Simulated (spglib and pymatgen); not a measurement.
## DyCuGe structure problem

Space group P6₃mc (No. 186); a = 4.2321 Å, b = 4.2321 Å, c = 7.2032 Å, α = 90.00°, β = 90.00°, γ = 120.00°

```tsv
atom	site	symmetry	x	y	z
Dy	2a	3m.	0.0000	0.0000	0.2607
Cu	2b	3m.	0.3333	0.6667	0.0468
Ge	2b	3m.	0.3333	0.6667	0.4849
```

List the strongest reflections for Cu Kα radiation (λ = 1.54184 Å).

Simulated powder pattern, Cu Kα, λ = 1.54184 Å (kinematic, ideal powder, no thermal factors, no anomalous dispersion; the 30 strongest lines at most, above 1 %, up to 2θ = 90°):

```csv
2θ (°),I/Imax (%),hkl
24.28,19,(1 0 -1 0)
27.30,2.2,(1 0 -1 1)
34.93,100,(1 0 -1 2)
42.73,51,(1 1 -2 0)
45.14,4.4,(1 0 -1 3)
49.76,2.9,(2 0 -2 0)
50.69,7.7,(0004)
56.33,25,(2 0 -2 2)
56.98,5.9,(1 0 -1 4)
63.90,1.5,(2 0 -2 3)
67.63,2.4,(2 1 -3 0)
68.41,18,(1 1 -2 4)
70.20,2.5,(1 0 -1 5)
73.20,23,(2 1 -3 2)
73.77,2.8,(2 0 -2 4)
78.25,8.3,(3 0 -3 0)
79.96,1.5,(2 1 -3 3)
85.02,5.5,(1 0 -1 6)
85.79,1.4,(2 0 -2 5)
89.19,3.7,(2 1 -3 4)
```

Structure: Materials Project mp-20010, relaxed with DFT. (spglib and pymatgen; tolerance 0.01 Å.)
